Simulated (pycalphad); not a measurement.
Phase fractions of Al-6.39Fe-2.87Mg-1.59Mn (at.%)

CALPHAD calculation (pycalphad, COST 507 light-alloy database (1999)), 1 atm. The data set is of 1999 and partly superseded. The system is extrapolated from its subsystems; higher-order compounds may be missing. Phase fractions are per mole of atoms. Diffusion is slow at the low end, where real alloys seldom reach equilibrium.

```
T (K)  liquid  AL13FE4  AL6MN    fcc  ALMG_BETA
-----  ------  -------  -----  -----  ---------
1250    1.000        -      -      -          -
1200    0.911    0.089      -      -          -
1150      ___      ___      -      -          -
1100      ___      ___      -      -          -
1050    0.745    0.255      -      -          -
1000    0.716    0.284      -      -          -
950     0.684    0.293  0.023      -          -
900     0.344    0.258  0.120  0.279          -
850         -    0.259  0.126  0.615          -
800         -    0.246  0.150  0.604          -
750         -    0.232  0.175  0.593          -
700         -    0.218  0.199  0.583          -
650         -    0.202  0.225  0.573          -
600         -    0.186  0.252  0.562          -
550         -    0.169  0.281  0.551          -
500         -    0.147  0.317  0.525      0.011
450         -    0.118  0.364  0.483      0.035
```

Problem. Complete the blanks.

Solution. 
- 1150, liquid: 0.837
- 1150, AL13FE4: 0.163
- 1100, liquid: 0.784
- 1100, AL13FE4: 0.216

Database names, with the compositions (at.%) that they take in these runs: AL13FE4: Al 76 Fe 20-23 Mn 1-4; AL6MN: Al 86 Fe 6-10 Mn 4-8; ALMG_BETA: Al 61 Mg 39.
